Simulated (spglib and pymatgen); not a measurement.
Space group Cmcm (No. 63); a = 13.023 Å, b = 7.575 Å, c = 9.728 Å, α = 90.00°, β = 90.00°, γ = 90.00°

```csv
atom,site,symmetry,x,y,z
Eu,8g,..m,0.3354,0.3333,0.2500
Ga,8f,m..,0.0000,0.6640,0.0594
Ga,16h,1,0.1653,0.1692,0.0726
Ga,4c,m2m,0.0000,0.1307,0.2500
Ga,8g,..m,0.1033,0.4384,0.2500
Ir,4a,2/m..,0.0000,0.0000,0.0000
Ir,8e,2..,0.3296,0.0000,0.0000
```

Task: What layers does a cut along (110) meet, and what is the surface unit cell?

Result: Surface mesh 7.533 Å × 9.728 Å, angle 90.0°, area 73.28 Å². The stacking repeats (up to a lateral shift) every 6.548 Å. Layers (atoms within 0.1 Å grouped), per mesh:

| layer | height (Å) | atoms | gap to next (Å) |
|---|---|---|---|
| 1 | 0.00 | Ga | 0.86 |
| 2 | 0.86 | Ga4 Eu2 Ir2 | 0.86 |
| 3 | 1.71 | Ga | 1.33 |
| 4 | 3.04 | Ir2 Eu Ga5 | 0.82 |
| 5 | 3.86 | Ga | 0.55 |
| 6 | 4.40 | Ga | 0.82 |
| 7 | 5.22 | Ga5 Eu Ir2 | 1.33 |

Coordinates from mp-542930 of the Materials Project (computed, not measured). Analysis: spglib and pymatgen, 0.01 Å.
